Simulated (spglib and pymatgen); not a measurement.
**Mo(WS3)2 structure problem**

```yaml
crystal:
  lattice:
    - [3.18470, 0.00000, 0.00000]
    - [-1.59235, 2.75803, 0.00000]
    - [0.00000, 0.00000, 28.07782]
  atoms:
    - { symbol: Mo, position: [0.00000, 0.00000, 0.00000] }
    - { symbol: W, position: [0.66667, 0.33333, 0.76895] }
    - { symbol: W, position: [0.66667, 0.33333, 0.23105] }
    - { symbol: S, position: [0.66667, 0.33333, 0.05524] }
    - { symbol: S, position: [0.66667, 0.33333, 0.94476] }
    - { symbol: S, position: [0.00000, 0.00000, 0.71342] }
    - { symbol: S, position: [0.00000, 0.00000, 0.28658] }
    - { symbol: S, position: [0.00000, 0.00000, 0.17550] }
    - { symbol: S, position: [0.00000, 0.00000, 0.82450] }
```

Problem. Give the reciprocal lattice vectors (with 2π) and the volume of the Brillouin zone.

Solution. rows in 1/Å:
```
1.9729  1.1391  0.0000
0.0000  2.2781  0.0000
0.0000  0.0000  0.2238
```

Zone volume 1.006 Å⁻³.

Problem. Reduce the Γ-centred 12×12×1 Monkhorst–Pack mesh by symmetry and time reversal: how many points are left?

Solution. 19 of 144.

The structure is the DFT-relaxed one (GGA, GGA+U or r2SCAN) of Materials Project entry mp-1025689. Analysis: spglib and pymatgen, 0.01 Å.
